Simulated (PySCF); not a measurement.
Ge2H5, SMILES [GeH2][GeH3] (connectivity only; charge and spin as stated), charge +1, multiplicity 1. Atoms are numbered in the order given.

```xyz
7

Ge     1.2496    -0.0038     0.0000
Ge    -1.2352    -0.0006     0.0000
H      2.1229     0.0235    -1.2662
H      2.1229     0.0235     1.2662
H     -1.4886     1.5100     0.0000
H     -1.6090    -0.7071    -1.2981
H     -1.6090    -0.7071     1.2981
```
Charge +1, spin multiplicity 1.

Coordinates come from a B3LYP-D3(BJ)/def2-TZVP optimisation. The multiplicity is an assumed one; other spin states were not compared. The isomer is the one that the SMILES or the coordinates give; other isomers of the formula were not compared.

Two levels are set side by side: PBE/pcSseg-1 (PySCF) and HF/pcSseg-1 (PySCF). GIAO shifts against GeH4 (⁷³Ge), TMS (¹H) at the same level; non-relativistic, no solvent, atoms listed together averaged. Differences are taken from unrounded values.

```csv
quantity,HF,PBE,PBE minus HF
δ(⁷³Ge) of Ge1 (ppm),1266.5,1668.1,401.5
δ(⁷³Ge) of Ge2 (ppm),43.3,139.7,96.4
"δ(¹H) of H3, H4 (ppm)",9.89,11.32,1.43
```

Rough cost on one machine, each run with all the roots and properties that it gave: HF against PBE within a factor of 2.
